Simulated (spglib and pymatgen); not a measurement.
**Rb₂NaVF₆: one structure**

The cell below is in an arbitrary setting: basis, origin, orientation and order of atoms are not standard.

```
CELL_PARAMETERS angstrom
      4.21220     0.00000     4.21220
      8.42441     8.42441     8.42441
     -8.42441    -4.21220    -4.21220
ATOMIC_POSITIONS crystal
  F  0.49782 0.62117 0.76986
  F  0.42366 0.15825 0.76986
  F  0.42366 0.62117 0.23278
  F  0.96074 0.62117 0.23278
  F  0.96074 0.15825 0.30694
  F  0.49782 0.15825 0.30694
  Na 0.96074 0.88971 0.76986
  Rb 0.96074 0.13971 0.76986
  Rb 0.96074 0.63971 0.76986
  V  0.96074 0.38971 0.76986
```

Q: Reduce this cell to its standard setting and name the space group.

A: Cubic, point group m-3m, Pearson symbol cF40; the primitive cell holds 10 atoms. Sites, in one of the equivalent choices of origin:

Space group Fm-3m (No. 225); a = b = c = 8.424 Å, α = β = γ = 90.00°

```json
[
 {"atom": "Rb", "site": "8c", "symmetry": "-43m", "x": "0.2500", "y": "0.2500", "z": "0.2500"},
 {"atom": "Na", "site": "4b", "symmetry": "m-3m", "x": "0.5000", "y": "0.5000", "z": "0.5000"},
 {"atom": "V", "site": "4a", "symmetry": "m-3m", "x": "0.0000", "y": "0.0000", "z": "0.0000"},
 {"atom": "F", "site": "24e", "symmetry": "4m.m", "x": "0.0000", "y": "0.0000", "z": "0.2315"}
]
```

Structure: Materials Project mp-560671, relaxed with DFT. Worked out with spglib and pymatgen to 0.01 Å.
